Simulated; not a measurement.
Species: [Zr(OH)3(NH2)] (charge 0, multiplicity 1), formula H5NO3Zr.

Question: How many basis functions does the program with frozen-core CCSD(T)/def2-TZVPP // PBE-D3(BJ)/def2-SVP use, how many core orbitals are frozen, and how many electrons are correlated?

Answer: 250 basis functions and 4 frozen orbitals, which leaves 40 correlated electrons. Core time is of the order of minutes.
